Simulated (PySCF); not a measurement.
CH₂ClFOSi, SMILES O=C[Si@H](F)Cl.

Geometry: B3LYP-D3(BJ)/def2-SVP. The structure was generated by enumeration; whether it is a known compound was not checked. The values are those of a single conformer.

These are HF/def2-TZVP (PySCF) values and carry that method's errors.

Isolated molecule, no solvent.

Computed frontier levels, gap, dipole moment and polarisability:
```yaml
highest_occupied_level: -11.46 eV
lowest_empty_level: 1.81 eV
orbital_gap: 13.27 eV
dipole_moment: 0.89 D
quadrupole, principal values (traceless, Buckingham form, about the centre of nuclear charge): -11.21, 2.06, 9.15 D·Å
mean_static_polarisability: 44.8 bohr³ (6.64 Å³)
polarisability_principal_values: 39.4, 42.4, 52.5 bohr³
```
